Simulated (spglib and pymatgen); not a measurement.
LuNi$_{4}$B in P6/mmm

```cif
data_B2Lu2Ni8
_chemical_formula_sum 'Lu2 Ni8 B2'
_space_group_name_H-M_alt 'P6/mmm'
_space_group_IT_number 191
_space_group_name_Hall '-P 6 2'
_cell_length_a 4.93267
_cell_length_b 4.93267
_cell_length_c 6.93570
_cell_angle_alpha 90.000
_cell_angle_beta 90.000
_cell_angle_gamma 120.000
loop_
_atom_site_label
_atom_site_type_symbol
_atom_site_symmetry_multiplicity
_atom_site_Wyckoff_symbol
_atom_site_fract_x
_atom_site_fract_y
_atom_site_fract_z
_atom_site_occupancy
Lu1 Lu 1 a 0.00000 0.00000 0.00000 1
Lu2 Lu 1 b 0.00000 0.00000 0.50000 1
Ni1 Ni 2 c 0.33333 0.66667 0.00000 1
Ni2 Ni 6 i 0.50000 0.50000 0.29284 1
B1 B 2 d 0.33333 0.66667 0.50000 1
```

Question: What layers does a cut along (110) meet, and what is the surface unit cell?

Answer: Surface mesh 6.936 Å × 8.544 Å, angle 90.0°, area 59.26 Å². The stacking repeats (up to a lateral shift) every 2.466 Å. Layers (atoms within 0.1 Å grouped), per mesh:

| layer | height (Å) | atoms | gap to next (Å) |
|---|---|---|---|
| 1 | 0.00 | Lu2 B2 Ni4 | 1.23 |
| 2 | 1.23 | Ni4 | 1.23 |

The structure is the DFT-relaxed one (GGA, GGA+U or r2SCAN) of Materials Project entry mp-1101842. (spglib and pymatgen; tolerance 0.01 Å.)
